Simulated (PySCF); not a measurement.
Gas-phase reaction: 2 GeH2Cl2 + H2 + Ge2H6 → 4 GeH3Cl

Computed with PySCF and rigid-rotor harmonic-oscillator thermochemistry at 1 bar. † marks an energy on the PBE0/def2-TZVP geometry and frequencies; other levels use their own. 6-31G* has spherical d functions here. All species are closed-shell singlets. Ge: all electrons, no relativistic terms.

M06-2X/def2-TZVP† gives ΔH°(298 K) = 22 kJ.

Question: What do r2SCAN/def2-TZVP†, PBE/def2-TZVP†, HF/6-31G* give?

Answer: r2SCAN/def2-TZVP†: 30 kJ; PBE/def2-TZVP†: 30 kJ; HF/6-31G*: -17 kJ. For scale, ΔH°(298 K) is 22 kJ at this level, 21 kJ at ωB97M-V/def2-TZVP†, and runs from -17 to 34 kJ over the 19 levels computed.
